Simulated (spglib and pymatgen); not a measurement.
Here is the system:

```yaml
crystal:
  lattice:
    - [7.94659, 0.00000, 0.00000]
    - [3.60255, 8.92250, 0.00000]
    - [3.51957, 2.77985, 9.72210]
  atoms:
    - { symbol: Na, position: [0.27010, 0.43980, 0.42660] }
    - { symbol: Na, position: [0.72990, 0.56020, 0.57340] }
    - { symbol: Na, position: [0.87260, 0.36820, 0.18880] }
    - { symbol: Na, position: [0.12740, 0.63180, 0.81120] }
    - { symbol: Na, position: [0.67910, 0.04780, 0.58560] }
    - { symbol: Na, position: [0.32090, 0.95220, 0.41440] }
    - { symbol: Na, position: [0.46360, 0.73630, 0.01930] }
    - { symbol: Na, position: [0.53640, 0.26370, 0.98070] }
    - { symbol: Ge, position: [0.89520, 0.76260, 0.14460] }
    - { symbol: Ge, position: [0.10480, 0.23740, 0.85540] }
    - { symbol: Ge, position: [0.91490, 0.94020, 0.25370] }
    - { symbol: Ge, position: [0.08510, 0.05980, 0.74630] }
    - { symbol: Te, position: [0.81050, 0.46920, 0.87320] }
    - { symbol: Te, position: [0.18950, 0.53080, 0.12680] }
    - { symbol: Te, position: [0.39490, 0.84380, 0.71920] }
    - { symbol: Te, position: [0.60510, 0.15620, 0.28080] }
    - { symbol: Te, position: [0.98690, 0.23130, 0.52050] }
    - { symbol: Te, position: [0.01310, 0.76870, 0.47950] }
    - { symbol: Te, position: [0.39460, 0.32880, 0.71450] }
    - { symbol: Te, position: [0.60540, 0.67120, 0.28550] }
    - { symbol: Te, position: [0.80580, 0.94210, 0.90630] }
    - { symbol: Te, position: [0.19420, 0.05790, 0.09370] }
```

Task: Find the space group, the conventional cell and the occupied Wyckoff positions.

Result: Triclinic, point group -1, Pearson symbol aP22; the primitive cell holds 22 atoms. Sites, in one of the equivalent choices of origin:

Space group P-1 (No. 2); a = 7.947 Å, b = 9.622 Å, c = 10.707 Å, α = 68.66°, β = 70.81°, γ = 68.01°

```tsv
atom	site	symmetry	x	y	z
Na	2i	1	0.2701	0.4398	0.4266
Na	2i	1	0.8726	0.3682	0.1888
Na	2i	1	0.6791	0.0478	0.5856
Na	2i	1	0.4636	0.7363	0.0193
Ge	2i	1	0.1048	0.2374	0.8554
Ge	2i	1	0.0851	0.0598	0.7463
Te	2i	1	0.1895	0.5308	0.1268
Te	2i	1	0.6051	0.1562	0.2808
Te	2i	1	0.0131	0.7687	0.4795
Te	2i	1	0.3946	0.3288	0.7145
Te	2i	1	0.1942	0.0579	0.0937
```

Structure: Materials Project mp-28107, relaxed with DFT. Worked out with spglib and pymatgen to 0.01 Å.
